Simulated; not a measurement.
Starting geometry of a relaxation: Al(Me)3(NH3) (intended: bonds 3 Al–C, 1 Al–N, 9 C–H, 3 H–N), torsions set: C2-Al1-C6-H7 = 180 deg, C2-Al1-C10-H11 = 180 deg.

```xyz
17

Al    -0.2467     0.1193     0.2011
C      0.0617     2.0800    -0.1076
H      0.8755     2.3317    -0.7955
H      0.2919     2.6037     0.8256
H     -0.8275     2.5760    -0.5086
C      0.4191    -0.6858     1.9161
H      0.2035    -1.7572     1.9905
H      0.0238    -0.2357     2.8338
H      1.5078    -0.6006     1.9947
C     -1.8138    -0.7523    -0.7021
H     -1.8751    -1.8177    -0.4570
H     -1.7357    -0.7071    -1.7933
H     -2.7962    -0.3362    -0.4574
N      1.2874    -0.6155    -1.0769
H      1.3734    -1.6231    -0.9898
H      2.1754    -0.1903    -0.8300
H      1.0755    -0.3897    -2.0437
```
Charge 0, spin multiplicity 1.

Q: Where does a relaxation with PBE0/def2-TZVP, restricted take it?

A: After 29 energy evaluations the energy has fallen by 1.98 kcal/mol and the intended bonds are there. The end point (C3v): minimum. The set torsions now read -168, 168°.

Final geometry:
Bond lengths (Å): Al1–C2 1.983, Al1–C6 1.983, Al1–C10 1.983, Al1–N14 2.082, C2–H3 1.097, C2–H4 1.097, C2–H5 1.096, C6–H7 1.097, C6–H8 1.096, C6–H9 1.097, C10–H11 1.097, C10–H12 1.097, C10–H13 1.096, N14–H15 1.015, N14–H16 1.015, N14–H17 1.015; angles (°): C2–Al1–C6 117.1, C2–Al1–C10 117.1, C2–Al1–N14 99.9, C6–Al1–C10 117.1, C6–Al1–N14 99.9, C10–Al1–N14 100.0, Al1–C2–H3 113.1, Al1–C2–H4 113.1, Al1–C2–H5 110.8, H3–C2–H4 107.3, H3–C2–H5 106.1, H4–C2–H5 106.1, Al1–C6–H7 113.1, Al1–C6–H8 110.8, Al1–C6–H9 113.1, H7–C6–H8 106.1, H7–C6–H9 107.2, H8–C6–H9 106.1, Al1–C10–H11 113.1, Al1–C10–H12 113.1, Al1–C10–H13 110.7, H11–C10–H12 107.2, H11–C10–H13 106.1, H12–C10–H13 106.1, Al1–N14–H15 111.1, Al1–N14–H16 111.1, Al1–N14–H17 111.1, H15–N14–H16 107.8, H15–N14–H17 107.8, H16–N14–H17 107.8.

Bonds are judged by distance (1.2 times the sum of covalent radii, 1.32 for bridging hydrogen, 1.5 where pieces are held stiffly; atoms across a flat four-ring of two O, N, S or halogen bridges, and doubly bridged s-block atoms, are not joined).
